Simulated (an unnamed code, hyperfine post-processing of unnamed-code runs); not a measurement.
# Reading the 7Li spectrum of LiMn2F5

Calculated values: DFT, PBEsol+U, plane-wave PAW, default files (PAW set soft_2), collinear spin, scalar-relativistic (unnamed code), contact and point-dipole shifts scaled to 298 K with Θ = 0 K (a pure Curie law); spin-only moments, above the ordering temperature.

```cif
data_structure
_symmetry_space_group_name_H-M 'P 1'
_symmetry_Int_Tables_number 1
_cell_length_a 5.6563
_cell_length_b 5.6563
_cell_length_c 10.4918
_cell_angle_alpha 90.000
_cell_angle_beta 90.000
_cell_angle_gamma 137.278
_cell_volume 227.73
loop_
_atom_site_label
_atom_site_type_symbol
_atom_site_fract_x
_atom_site_fract_y
_atom_site_fract_z
_atom_site_occupancy
Mn1 Mn 0.13986 0.86014 0.43149 1
Mn2 Mn 0.13986 0.86014 0.06851 1
Mn3 Mn 0.86014 0.13986 0.93149 1
Mn4 Mn 0.86014 0.13986 0.56851 1
F5 F 0.05179 0.94821 0.88539 1
F6 F 0.30607 0.69393 0.93329 1
F7 F 0.30607 0.69393 0.56671 1
F8 F 0.05179 0.94821 0.61461 1
F9 F 0.23029 0.76971 0.25000 1
F10 F 0.76971 0.23029 0.75000 1
F11 F 0.69393 0.30607 0.06671 1
F12 F 0.94821 0.05179 0.38539 1
F13 F 0.94821 0.05179 0.11461 1
F14 F 0.69393 0.30607 0.43329 1
Li15 Li 0.17270 0.82730 0.75000 1
Li16 Li 0.82730 0.17270 0.25000 1
```

7Li MAS at 7.05 T (116.7 MHz), 40 kHz, 298 K; contact and dipolar shift alone, no orbital or quadrupolar part; lines under 1.5 % of the strongest are left out. NMR lines, with heights relative to the strongest:

```csv
position (ppm),intensity
-1330.3,4.3
-987.4,17
-644.6,47
-301.7,100
41.1,94
384.0,75
726.9,38
1069.7,48
1412.6,53
1755.5,32
2098.3,14
2441.2,4.6
```

**Question.** Which lines are isotropic ones rather than spinning sidebands, and which Li atoms give them?

Sidebands are spaced by 343 ppm (the spinning rate over the resonance of 116.7 MHz). An isotropic line need not be the tallest: it is the area-weighted centre of its own family of sidebands, and the one that stays put when the rate is changed. Isotropic shifts: 384 ppm for atom 15 and the 1 atom equivalent to it (8 Mn through links of 93 to 101° (10), 112° (2) and 145° (2)), reduced anisotropy 1797 ppm.

Measured cost of this study's runs, whether or not they are used above (unnamed code, LiMn2F5, 16 atoms, k-mesh 5×5×2), all on 4 threads of Arm Neoverse V2, shared host:

| run | level | cutoff | runs | wall time |
| --- | --- | --- | --- | --- |
| relaxation of atoms and fields at the nuclei | PBEsol+U, spin-polarised | 420 eV | 1 | 43 s |
| SCF and fields at the nuclei | PBEsol+U, spin-polarised | 420 eV | 3 | 15 to 26 s each |
| SCF and fields at the nuclei | r2SCAN+U, spin-polarised | 500 eV | 1 | 41 s |
| SCF and fields at the nuclei (altered settings) | PBEsol+U, spin-polarised | 420 eV | 2 | 18 to 28 s each |

[Logs are printed without paths, hosts, clocks, repeated set-up lines and the standing remarks that a program may print on its own settings, such as how far it seeks lower states.]

[Hosts, paths, dates, database ids (printed as entryN), source tags and the programs' standing remarks are cut or masked in the printed files.]
